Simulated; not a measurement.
Space group Pm-3m (No. 221); a = 5.986 Å, b = 5.986 Å, c = 5.986 Å, α = 90.00°, β = 90.00°, γ = 90.00°

```
atom  site  symmetry       x       y       z
----  ----  --------  ------  ------  ------
Cs      1a      m-3m  0.0000  0.0000  0.0000
Ge      1b      m-3m  0.5000  0.5000  0.5000
I       3c    4/mm.m  0.0000  0.5000  0.5000
```

Question: List the strongest reflections for Cu Kα radiation (λ = 1.54184 Å).

Answer: Simulated powder pattern, Cu Kα, λ = 1.54184 Å (kinematic, ideal powder, no thermal factors, no anomalous dispersion; the 30 strongest lines at most, above 1 %, up to 2θ = 90°):

| 2θ (°) | d (Å) | I/Imax (%) | hkl |
|---|---|---|---|
| 14.80 | 5.986 | 7.8 | (100) |
| 20.99 | 4.233 | 8.5 | (110) |
| 25.78 | 3.456 | 100 | (111) |
| 29.85 | 2.993 | 94 | (200) |
| 33.47 | 2.677 | 4.1 | (210) |
| 36.78 | 2.444 | 4.0 | (211) |
| 42.72 | 2.116 | 69 | (220) |
| 45.46 | 1.995 | 2.2 | (221)+(300) |
| 48.06 | 1.893 | 1.9 | (310) |
| 50.57 | 1.805 | 46 | (311) |
| 52.99 | 1.728 | 24 | (222) |
| 57.61 | 1.600 | 2.1 | (321) |
| 62.01 | 1.497 | 11 | (400) |
| 64.14 | 1.452 | 1.2 | (410)+(322) |
| 66.24 | 1.411 | 1.0 | (411)+(330) |
| 68.30 | 1.373 | 19 | (331) |
| 70.33 | 1.339 | 31 | (420) |
| 78.23 | 1.222 | 23 | (422) |
| 82.09 | 1.174 | 1.1 | (431)+(510) |
| 84.01 | 1.152 | 15 | (511)+(333) |

The structure was relaxed: PBE, not spin-polarised, no dispersion term. These elements were put into this structure type; it need not be a real phase. Analysis: spglib and pymatgen, 0.01 Å.
